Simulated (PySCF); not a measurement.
Gas-phase reaction: 3 B(OH)3 → B3O3H3 + O3 + 3 H2O

Computed with PySCF and rigid-rotor harmonic-oscillator thermochemistry at 1 bar. † marks an energy on the PBE0/def2-TZVP geometry and frequencies; other levels use their own. All species are closed-shell singlets. Strong static correlation: O3.

LDA/def2-TZVP† gives ΔH°(298 K) = 1292 kJ.

### Question
What do PBE0/def2-TZVP, ωB97X-V/def2-TZVP†, M06-2X/def2-TZVP† give?

### Answer
PBE0/def2-TZVP: 1282 kJ; ωB97X-V/def2-TZVP†: 1277 kJ; M06-2X/def2-TZVP†: 1358 kJ. For scale, ΔH°(298 K) is 1292 kJ at this level, 1305 kJ at ωB97M-V/def2-TZVP†, and runs from 1081 to 1445 kJ over the 20 levels computed.
